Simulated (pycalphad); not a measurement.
Source of the numbers: pycalphad with the COST 507 light-alloy database (1999); pressure 1 atm. The database dates from 1999; later assessments differ in places, in temperatures and in the compounds included. Amounts are mole fractions of atoms.

### Question
Give the equilibrium state of Zn-1.23Al (at.%) at 217 °C.

### Answer
```
T = 490.00 K, P = 101325 Pa, N = 1 mol of atoms
G = -21688 J/mol, H = 5238 J/mol, S = 54.95 J/(mol K)  (SER reference)
chemical potentials (J/mol): Zn -21767, Al -15396
phase             fraction      x(Zn)      x(Al)
HCP_ZN              0.9954     0.9920     0.0080
FCC_A1              0.0046     0.0703     0.9297
```

FCC_A1 is fcc; HCP_ZN is hcp (Zn).
